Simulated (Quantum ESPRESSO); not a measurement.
# Variants of one calculation on Mo (Im-3m, 1 atom in the cell)

```
Mo
1.0
   -1.55118     1.55118     1.55118
    1.55118    -1.55118     1.55118
    1.55118     1.55118    -1.55118
Mo
1
Direct
  0.00000   0.00000   0.00000
```

Base run A: Quantum ESPRESSO with PBE, GBRV 1.5 ultrasoft (PBE) pseudopotentials, self-consistent single point.

Its settings: ecutwfc = 40 Ry; ecutrho = 320 Ry; occupations = smearing; smearing = fd; degauss = 0.0073499 Ry; potentials = {Mo: mo_pbe_v1.uspp.F.UPF}; K_POINTS = automatic 10 10 10 0 0 0; conv_thr = 1e-10 Ry.

The starting cell comes from a database of computed structures (which also holds hypothetical and non-ambient phases and stackings), without a prior relaxation at this level. Its lattice was rescaled by a random factor within 2.5 % of one. Spin polarisation is off. In the base run, with a pressure of about 15 GPa the cell is away from its equilibrium volume at this level.

ΔF is the free energy per atom less that of run A. A dash stands where there is no value to compare (another energy zero or no entropy term, no result, no spin, no clean gap, or a mesh too coarse for one). Total energies depend on the potentials, the functional and any Hubbard or dispersion term, so they are compared only between runs that share all of them.

Run A gave: pressure (GPa) 15.35; k-points 47; valence electrons 14.

Runs:
- B: lattice scaled by 0.97
- C: 3 x 3 x 1 supercell, mesh divided and rounded up; K_POINTS: automatic 10 10 10 0 0 0 → automatic 4 4 10 0 0 0
- D: K_POINTS: automatic 10 10 10 0 0 0 → automatic 5 5 5 0 0 0
- E: pseudopotentials: {Mo: mo_pbe_v1.uspp.F.UPF} → {Mo: mo_lda_v1.uspp.F.UPF} [LDA (PZ)]
- F: conv_thr: 1e-10 Ry → 7.3e-08 Ry
- G: nbnd: default → 39
- H: ecutrho: 320 Ry → 400 Ry
- I: ecutwfc: 40 Ry → 80 Ry; ecutrho: 320 Ry → default; pseudopotentials: {Mo: mo_pbe_v1.uspp.F.UPF} → {Mo: Mo.upf}
- J: startingwfc: default → atomic
- K: conv_thr: 1e-10 Ry → 1e-05 Ry
- L: occupations: smearing → tetrahedra_opt; smearing: fd → default; degauss: 0.0073499 Ry → default

Task: What does run F change against A?

Result: The free energy is nearly the same (within 1 meV/atom) and the pressure goes from 15.35 to 15.16 GPa.

```csv
run,ΔF (meV/atom),pressure (GPa),k-points,valence electrons
A,0.00,15.35,47,14
B,257.8,50.20,47,14
C,-14.9,15.61,48,126
D,-66.0,13.05,10,14
E,–,1.92,47,14
F,0.00,15.16,47,14
G,0.00,15.35,47,14
H,0.17,15.34,47,14
I,–,16.21,47,14
J,0.00,15.35,47,14
K,0.05,12.00,47,14
L,41.2,16.62,47,14
```
